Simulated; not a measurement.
Worked example: self-consistent single point of O₉H₆P₂Ca (P1, 36 atoms in the cell) in the unnamed code

Method: PBEsol, default PAW files made with PBE (plane waves; the unnamed code).

The input file:

Input for the unnamed code:
```yaml
# CaP2(H2O3)3
crystal:
  lattice:
    - [5.626100, 0.000000, 0.000000]
    - [-2.567279, 5.704677, 0.000000]
    - [-1.378030, -1.286057, 11.738629]
  atoms:
    - { symbol: O, position: [0.773477, 0.342042, 0.029110] }
    - { symbol: O, position: [0.231024, 0.654169, 0.966214] }
    - { symbol: O, position: [0.159226, 0.379244, 0.415011] }
    - { symbol: O, position: [0.816830, 0.621263, 0.580157] }
    - { symbol: H, position: [0.855401, 0.886385, 0.313728] }
    - { symbol: H, position: [0.132559, 0.116919, 0.688528] }
    - { symbol: O, position: [0.596524, 0.512994, 0.172746] }
    - { symbol: O, position: [0.417348, 0.490583, 0.827455] }
    - { symbol: O, position: [0.526732, 0.078957, 0.176710] }
    - { symbol: O, position: [0.477583, 0.904045, 0.820544] }
    - { symbol: H, position: [0.449283, 0.546551, 0.193043] }
    - { symbol: H, position: [0.548356, 0.451193, 0.808134] }
    - { symbol: O, position: [0.933546, 1.000766, 0.253715] }
    - { symbol: O, position: [0.066567, 0.001450, 0.745722] }
    - { symbol: P, position: [0.542907, 0.280973, 0.097413] }
    - { symbol: P, position: [0.476833, 0.718874, 0.897406] }
    - { symbol: O, position: [0.122088, 0.762787, 0.422907] }
    - { symbol: O, position: [0.890290, 0.248727, 0.583807] }
    - { symbol: H, position: [0.640414, 0.716817, 0.486789] }
    - { symbol: H, position: [0.350504, 0.279015, 0.520176] }
    - { symbol: P, position: [0.282300, 0.620998, 0.372305] }
    - { symbol: P, position: [0.736941, 0.398959, 0.625534] }
    - { symbol: H, position: [0.026049, 0.699330, 0.487646] }
    - { symbol: H, position: [0.966835, 0.289376, 0.517670] }
    - { symbol: O, position: [0.249855, 0.179034, 0.028001] }
    - { symbol: O, position: [0.736937, 0.818595, 0.964015] }
    - { symbol: H, position: [0.052044, 0.138371, 0.294285] }
    - { symbol: H, position: [0.937825, 0.853448, 0.698241] }
    - { symbol: H, position: [0.693901, 0.073920, 0.205270] }
    - { symbol: H, position: [0.304931, 0.925578, 0.803201] }
    - { symbol: O, position: [0.563936, 0.762150, 0.406809] }
    - { symbol: O, position: [0.431730, 0.241772, 0.586387] }
    - { symbol: Ca, position: [0.048294, 0.776753, 0.106907] }
    - { symbol: Ca, position: [0.969804, 0.226531, 0.897194] }
    - { symbol: O, position: [0.215812, 0.599250, 0.249092] }
    - { symbol: O, position: [0.775315, 0.402184, 0.758131] }
basis:
  ecutwfc: 420.0 eV
kpoints:
  mp_grid: { grid: [5, 4, 2] }
hamiltonian:
  xc: pbesol
  pseudopotentials: { kind: paw }
scf:
  occupations: { method: fermi_dirac, width: 0.1 eV }
output:
  forces: true
  eigenvalues: true
  stress: true
```

Output, abridged:

```
WARN dft: RAYON_NUM_THREADS=1 ignored (pool sized by the plan → 1); use --threads N
Pseudopotentials: kind: paw
Pseudopotential: O, paw, valence charge 6
Pseudopotential: H, paw, valence charge 1
Pseudopotential: P, paw, valence charge 5
Pseudopotential: Ca, paw, valence charge 10
Crystal: 36 atoms, lattice volume = 376.752 Å³
Basis set: ecut = 420 eV, 7355 PW (Γ), exchange–correlation on 80×90×160 points (8 copies of the dense FFT grid, shifted against one another)
Bands: 116, of which v1, the nominal top of the filled ones, is band 80 counted from 1 (79 counted from 0)
Symmetry: 1 space group operations
Space group: P1 (ITA 1), of the structure as read, at distance tolerance 7.2e-5 Å
k-points: 22 of 40 (time reversal used)
PAW frozen core: O, regenerated for the run's functional, and the local potential with it
PAW frozen core: P, regenerated for the run's functional, and the local potential with it
PAW frozen core: Ca, regenerated for the run's functional, and the local potential with it
Initial density: superposition of atomic densities (neutral atoms: chi_scale 0, normalization atom), corrected by the library's trained network
Initial wavefunctions: pseudopotential atomic-orbital guess
Eigensolver: davidson
Functional: x = pbesol(κ = 0.804, μ = 0.12345679012345678), c = pbesol(β = 0.046)
SCF iter   1: F=—  HF=-16849.033629 eV  |F-HF|=—  |Δ(HF+E_count)|=         —  Δρ=1.07e-2  dr2=3.41e-1  ethr=1.77e-3  ⟨swp⟩=9.8  Hψ=16182  notcnv=0  defer=251
all-band conjugate gradients solve this SCF's bands
preconditioner: auto → Resta (q_TF=auto, 2.365 Å⁻¹)
SCF iter   2: F=—  HF=-16848.934627 eV  |F-HF|=—  |Δ(HF+E_count)|=   9.90e-2  Δρ=2.64e-3  dr2=2.01e-2  ethr=2.13e-4  ⟨swp⟩=2.0  Hψ=4244  notcnv=0  defer=623
SCF iter   3: F=—  HF=-16848.930514 eV  |F-HF|=—  |Δ(HF+E_count)|=   4.11e-3  Δρ=1.22e-3  dr2=6.07e-3  ethr=1.25e-5  ⟨swp⟩=2.8  Hψ=3076  notcnv=0  defer=623
SCF iter   4: F=—  HF=-16848.930402 eV  |F-HF|=—  |Δ(HF+E_count)|=   1.12e-4  Δρ=9.11e-4  dr2=2.93e-3  ethr=3.79e-6  ⟨swp⟩=2.2  Hψ=3102  notcnv=0  defer=623
SCF iter   5: F=—  HF=-16848.929958 eV  |F-HF|=—  |Δ(HF+E_count)|=   4.44e-4  Δρ=1.91e-4  dr2=1.72e-4  ethr=1.83e-6  ⟨swp⟩=2.0  Hψ=3077  notcnv=0  defer=623
SCF iter   6: F=—  HF=-16848.930012 eV  |F-HF|=—  |Δ(HF+E_count)|=   5.37e-5  Δρ=6.67e-5  dr2=1.77e-5  ethr=1.07e-7  ⟨swp⟩=2.6  Hψ=4353  notcnv=0  defer=623
SCF iter   7: F=—  HF=-16848.930024 eV  |F-HF|=—  |Δ(HF+E_count)|=   1.20e-5  Δρ=3.02e-5  dr2=2.69e-6  ethr=1.11e-8  ⟨swp⟩=2.1  Hψ=3909  notcnv=0  defer=650
SCF iter   8: F=—  HF=-16848.930024 eV  |F-HF|=—  |Δ(HF+E_count)|=   2.27e-7  Δρ=1.11e-5  dr2=3.76e-7  ethr=1.68e-9  ⟨swp⟩=2.7  Hψ=3358  notcnv=0  defer=650
SCF iter   9: F=-16848.930025 eV  HF=-16848.930025 eV  |F-HF|=2.50e-8  |Δ(HF+E_count)|=   3.77e-7  Δρ=3.70e-6  dr2=4.68e-8  ethr=6.25e-11  ⟨swp⟩=17.5  Hψ=17480  notcnv=0
SCF 1 converged in 9 iterations: F = -16848.930025 eV  dr2 = 4.68e-8
SCF converged after 9 iterations
Free energy (F): -16848.930025 eV
Harris-Foulkes:  -16848.930025 eV  (|F-HF|=2.50e-8)
Internal energy: -16848.930025 eV  (E = F + TS)
E sigma→0 (E₀):  -16848.930025 eV
Fermi energy:    4.731246 eV
--- Per-component energies (eV) ---
  E_band       = -1134.416792
  E_kinetic    = 4222.081160
  E_local      = -11717.919583  (includes V_loc(G=0)·N_el)
  E_nonlocal   = 1147.706967
  E_hartree    = 4226.984977
  E_xc         = -1941.381695
  E_vxc        = -2414.137125  (∫ρ·V_xc dr)
  E_paw        = -6651.393747  (= ΣΔE_a)
  E_vpaw       = -826.147747  (= ΣTr[D̂ρ^β])
  E_aug_tail   = 0.031668  (compensation charges beyond the density's cutoff)
  E_ewald      = -6136.096928
  E_core_change = 1.057155  (= ΣΔE_core)
  E_smearing   = -0.000000  (= −TS)
  E_closure    = -0.000000  (closes the sum)
  Σ components = -16848.930025   (vs F -16848.930025, Δ=0.00e0)
--- Forces (eV/Å), atoms counted from 1 ---
  atom   1  O     -1.43412817    -0.18354284     1.24212814
  atom   2  O      2.28137950     0.55201152    -1.42956674
  atom   3  O      1.21084078    -0.40419951     0.80944982
  atom   4  O     -0.61957153     5.41395088    -2.32924801
  atom   5  H      0.56398935     1.50963819    -1.20045707
  atom   6  H      0.00921984    -0.64771735     0.45033876
   [... 25 lines left out ...]
  atom  32  O      0.78206774    -0.71813258     1.55488422
  atom  33  Ca     0.15555212    -0.00367569    -0.72252596
  atom  34  Ca    -0.36880038     0.33684664    -0.16923698
  atom  35  O      0.29664773     0.75331133    -4.14948334
  atom  36  O      0.22194161     0.30410208    -2.09802063
  max |Σ_I F_I| component: 4.96e-5 eV/Å
--- Stress (GPa, compression-positive) ---
        2.412432       0.761409       2.095362
        0.761418       6.772145       1.023183
        2.095360       1.023180       3.458563
  P = ⅓ Tr σ = 4.2144 GPa (42.144 kbar)
  The stress holds the Pulay correction. Without it, at fixed plane waves, as pw.x and ABINIT print it: P = 3.5026 GPa
--- Band table (eV; the first three rows and the last of 22) ---
  k-point 0: bands = ["-35.4015", "-35.0615", "-19.4715", "-19.3044", "-19.0712", "-18.8631", "-17.7221", "-17.6741", "-17.4500", "-17.2611", "-17.2189", "-17.1021", "-17.0225", "-16.7006", "-16.6383", "-16.5116", "-16.4276", "-16.3022", "-16.2592", [...]
  k-point 1: bands = ["-35.4015", "-35.0615", "-19.4711", "-19.3067", "-19.0657", "-18.8671", "-17.7223", "-17.6740", "-17.4507", "-17.2617", "-17.2198", "-17.0920", "-17.0309", "-16.6845", "-16.6409", "-16.5137", "-16.4411", "-16.3043", "-16.2606", [...]
  k-point 2: bands = ["-35.4015", "-35.0615", "-19.4597", "-19.3103", "-19.0718", "-18.8856", "-17.7576", "-17.6917", "-17.3968", "-17.2959", "-17.2288", "-17.0538", "-16.9853", "-16.6871", "-16.6238", "-16.5256", "-16.4363", "-16.3155", "-16.2444", [...]
  k-point 21: bands = ["-35.4014", "-35.0615", "-19.4013", "-19.2955", "-19.0787", "-18.8678", "-17.7593", "-17.6837", "-17.4428", "-17.4089", "-17.2698", "-17.1086", "-16.9276", "-16.6824", "-16.6191", "-16.5278", "-16.4523", "-16.3405", [...]
```

The run converged in 9 iterations.

The starting cell comes from a database of published, mostly measured structures (it also holds non-ambient and calculated ones), without a prior relaxation at this level. Its atoms were displaced at random from the sites of space group no. 2. With a pressure of about 4 GPa the cell is away from its equilibrium volume at this level. Forces in this geometry exceed 1 eV/Å. The unnamed code's pressure includes its estimate of the finite-basis (Pulay) stress. Without the estimate this run gives 3.50 GPa.

Cost on one core of a shared machine: roughly 70 s.
